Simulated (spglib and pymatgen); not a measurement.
Space group Cmcm (No. 63); a = 4.4912 Å, b = 18.5999 Å, c = 4.7124 Å, α = 90.00°, β = 90.00°, γ = 90.00°

| atom | site | symmetry | x | y | z |
|---|---|---|---|---|---|
| Pr | 4c | m2m | 0.0000 | 0.1045 | 0.7500 |
| Cu | 4c | m2m | 0.0000 | 0.6761 | 0.2500 |
| Sn | 4c | m2m | 0.0000 | 0.5408 | 0.2500 |
| Sn | 4c | m2m | 0.0000 | 0.2493 | 0.2500 |

Question: List all atoms of the conventional cell.

Answer: 16 atoms, in fractional coordinates:

```json
[
 {"atom": "Pr", "x": "0.0000", "y": "0.1045", "z": "0.7500"},
 {"atom": "Pr", "x": "0.0000", "y": "0.8955", "z": "0.2500"},
 {"atom": "Pr", "x": "0.5000", "y": "0.3955", "z": "0.2500"},
 {"atom": "Pr", "x": "0.5000", "y": "0.6045", "z": "0.7500"},
 {"atom": "Cu", "x": "0.0000", "y": "0.3239", "z": "0.7500"},
 {"atom": "Cu", "x": "0.0000", "y": "0.6761", "z": "0.2500"},
 {"atom": "Cu", "x": "0.5000", "y": "0.1761", "z": "0.2500"},
 {"atom": "Cu", "x": "0.5000", "y": "0.8239", "z": "0.7500"},
 {"atom": "Sn", "x": "0.0000", "y": "0.4592", "z": "0.7500"},
 {"atom": "Sn", "x": "0.0000", "y": "0.5408", "z": "0.2500"},
 {"atom": "Sn", "x": "0.5000", "y": "0.0408", "z": "0.2500"},
 {"atom": "Sn", "x": "0.5000", "y": "0.9592", "z": "0.7500"},
 {"atom": "Sn", "x": "0.0000", "y": "0.2493", "z": "0.2500"},
 {"atom": "Sn", "x": "0.0000", "y": "0.7507", "z": "0.7500"},
 {"atom": "Sn", "x": "0.5000", "y": "0.2507", "z": "0.7500"},
 {"atom": "Sn", "x": "0.5000", "y": "0.7493", "z": "0.2500"}
]
```

Structure: Materials Project mp-1095168, relaxed with DFT. Worked out with spglib and pymatgen to 0.01 Å.
